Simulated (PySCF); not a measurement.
Gas-phase reaction: H2Se + 2 C3H8 = Se(CH3)2 + 2 C2H6

Energies from PySCF (xtb for GFN2), thermal terms from the rigid-rotor harmonic-oscillator model, ideal gas at 1 bar. † marks an energy on the PBE0/def2-TZVP geometry and frequencies; other levels use their own. CCSD(T) freezes the core. All species are closed-shell singlets. B3LYP is the form with VWN-RPA correlation. Se: all electrons, no relativistic terms. CCSD(T) isn't extrapolated to the basis-set limit.

```csv
level,"ΔH°(298 K), kJ"
B3LYP/def2-TZVP†,10
BLYP/def2-TZVP†,5
CCSD(T)/def2-SVP†,___
GFN2-xTB,___
HF/def2-TZVP†,18
M06-2X/def2-TZVP†,9
PBE/def2-TZVP†,___
PBE0/def2-SVP†,30
LDA/def2-TZVP†,___
```

Some entries are withheld; supply them.


- CCSD(T)/def2-SVP†, ΔH°(298 K), kJ: 46
- GFN2-xTB, ΔH°(298 K), kJ: 35
- PBE/def2-TZVP†, ΔH°(298 K), kJ: 10
- LDA/def2-TZVP†, ΔH°(298 K), kJ: 29
